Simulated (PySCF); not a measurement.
These are PBE-D3(BJ)/def2-TZVP // PBE-D3(BJ)/def2-SVP in PySCF values and carry that method's errors. Gas-phase values, no solvent. 

Reference species: [Mo(Cl)6] (neutral, multiplicity 1).

The coordination number comes out as 6. The LUMO is -6.29 eV and the mean distance from the central atom to its bonded neighbours is 2.315 Å. The charge on the central atom (Mulliken) is 0.69 e.

Changed species: [Mo(Cl)(CH3)5] (5 of 6 Cl replaced by CH3; the reference has 0 of 6 Cl replaced by CH3).

Q: What does the change do to the coordination number, LUMO, mean distance from the central atom to its bonded neighbours and charge on the central atom (Mulliken)?

A: the coordination number hardly moves; the LUMO goes up by 2.40 eV, to -3.89 eV; the mean distance from the central atom to its bonded neighbours drops by 0.129 Å, to 2.186 Å; the charge on the central atom (Mulliken) increases by 0.08 e, to 0.77 e.
